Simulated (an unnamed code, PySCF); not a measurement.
C2H5BFNO, SMILES B1([C@H](CO1)F)N. Atoms are numbered in the order given.

```xyz
11

N      2.0862    -0.1900    -0.2147
B      0.7045    -0.3285    -0.1163
O     -0.1225    -1.1521    -0.8630
C     -1.3087    -0.5660    -0.2597
C     -0.5019     0.3062     0.7271
F     -0.7326     1.6693     0.6342
H      2.6143     0.4538     0.3591
H      2.6366    -0.6900    -0.9034
H     -1.9582    -1.3435     0.1758
H     -1.8778     0.0366    -0.9864
H     -0.6207     0.0013     1.7803
```
Charge 0, spin multiplicity 1.

Geometry: B3LYP-D3(BJ)/def2-SVP. The structure was generated by enumeration; whether it is a known compound was not checked. One conformer was computed; it need not be the lowest.

Two levels are set side by side: PBE-D3(BJ)/def2-SVP (unnamed code) and B3LYP-D3(BJ)/def2-SVP (unnamed code). Each level has its own optimised geometry; the coordinates shown are those of the second. Frequencies come from the Hessian of PySCF at each geometry. Differences are taken from unrounded values.

```csv
quantity,B3LYP-D3(BJ),PBE-D3(BJ),PBE-D3(BJ) minus B3LYP-D3(BJ)
mean bond length (Å),1.282,1.289,0.007
bond N1–B2 (Å),1.392,1.399,0.007
bond B2–O3 (Å),1.386,1.397,0.011
bond B2–C5 (Å),1.603,1.605,0.002
bond O3–C4 (Å),1.454,1.461,0.007
bond C4–C5 (Å),1.544,1.548,0.003
bond C5–F6 (Å),1.386,1.391,0.005
bond N1–H7 (Å),1.011,1.018,0.007
bond N1–H8 (Å),1.014,1.020,0.007
bond C4–H9 (Å),1.103,1.112,0.009
bond C4–H10 (Å),1.102,1.111,0.009
bond C5–H11 (Å),1.103,1.112,0.009
highest harmonic wavenumber (cm⁻¹),3708,3640,-68
mean harmonic wavenumber (cm⁻¹),1344,1307,-37
zero-point energy (kcal/mol),51.88,50.44,-1.44
```

GGA bonds tend to be longer and softer than those of functionals with exact exchange. Differences between two approximate levels are no errors against the true value.
